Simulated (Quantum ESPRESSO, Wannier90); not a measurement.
# Wannier functions of Fe3RhN (anti-perovskite)

```xyz
5
Lattice="3.8394 0.0000 0.0000 0.0000 3.8394 0.0000 0.0000 0.0000 3.8394" Properties=species:S:1:pos:R:3 pbc="T T T"
Fe     0.0000     1.9197     1.9197
Fe     1.9197     0.0000     1.9197
Fe     1.9197     1.9197     0.0000
Rh     0.0000     0.0000     0.0000
N      1.9197     1.9197     1.9197
```
Starting moments (μB, in the order of the record's atoms Fe Fe Fe Rh N): 4.0 4.0 4.0 1.0 0.0.

Structure: Materials Project mp-580234, symmetrised, not relaxed again. Not found in the COD (Crystallography Open Database) copy used; not checked further. Computed values, not measurements, from PBEsol: Quantum ESPRESSO (norm-conserving PseudoDojo potentials, cutoff 72 Ry, spinors with spin-orbit coupling, ferromagnetic start along z) on a Γ-centred 4×4×4 mesh, then Wannier90. Density: 12×12×12 mesh, cold smearing 0.01 Ry. Only the ferromagnetic state was computed; other magnetic orders were not tried.

A tight-binding model is made by disentanglement and projection with no localisation steps (num_iter = 0), so the 46 orbitals stay atom-like: hydrogen-like Fe: d; Rh: d; N: p, axes along x, y, z; frozen window up to 1.29 eV relative to the Fermi level. It follows pw.x to 48 meV rms for states up to 1.0 eV relative to the Fermi level. Matrix elements depend on this choice of orbitals and windows.

The 30 largest hoppings ⟨m,0|H|n,R⟩ between different sites (one of each Hermitian pair; signs follow the real orbitals' lobes; the list may end inside a set of equal values):

```csv
m,n,R,distance of the centres (Å),t (eV),Im t (eV)
N5 px↓,Fe3 dxz↓,0 0 0,1.89,-1.323,-0.007
N5 px↓,Fe3 dxz↓,0 0 1,1.95,1.323,0.006
N5 py↓,Fe3 dyz↓,0 0 0,1.91,-1.323,0.006
N5 pz↓,Fe2 dyz↓,0 0 0,1.91,-1.323,-0.007
N5 py↓,Fe3 dyz↓,0 0 1,1.93,1.323,-0.007
N5 pz↓,Fe2 dyz↓,0 1 0,1.93,1.323,0.007
N5 px↓,Fe2 dxy↓,0 1 0,1.91,1.323,-0.007
N5 pz↓,Fe1 dxz↓,0 0 0,1.92,-1.323,0.007
N5 pz↓,Fe1 dxz↓,1 0 0,1.92,1.323,-0.007
N5 py↓,Fe1 dxy↓,1 0 0,1.90,1.323,0.007
N5 px↓,Fe2 dxy↓,0 0 0,1.93,-1.323,0.007
N5 py↓,Fe1 dxy↓,0 0 0,1.94,-1.322,-0.007
N5 px↑,Fe3 dxz↑,0 0 0,1.91,-1.121,0.000
N5 px↑,Fe3 dxz↑,0 0 1,1.92,1.121,0.000
N5 py↑,Fe3 dyz↑,0 0 0,1.93,-1.121,0.000
N5 py↑,Fe3 dyz↑,0 0 1,1.91,1.121,0.000
N5 px↑,Fe2 dxy↑,0 0 0,1.92,-1.121,0.000
N5 px↑,Fe2 dxy↑,0 1 0,1.92,1.121,0.000
N5 py↑,Fe1 dxy↑,0 0 0,1.91,-1.121,0.000
N5 py↑,Fe1 dxy↑,1 0 0,1.93,1.121,0.000
N5 pz↑,Fe1 dxz↑,0 0 0,1.90,-1.119,0.000
N5 pz↑,Fe2 dyz↑,0 0 0,1.90,-1.119,0.000
N5 pz↑,Fe2 dyz↑,0 1 0,1.94,1.119,0.000
N5 pz↑,Fe1 dxz↑,1 0 0,1.94,1.119,0.000
N5 pz↑,Fe3 dz2↑,0 0 0,1.92,0.935,0.000
N5 pz↑,Fe3 dz2↑,0 0 1,1.92,-0.935,0.000
N5 pz↓,Fe3 dz2↓,0 0 0,1.92,0.890,0.000
N5 pz↓,Fe3 dz2↓,0 0 1,1.92,-0.890,0.000
N5 px↑,Fe1 dx2-y2↑,0 0 0,1.92,0.815,0.000
N5 px↑,Fe1 dx2-y2↑,1 0 0,1.92,-0.815,0.000
```
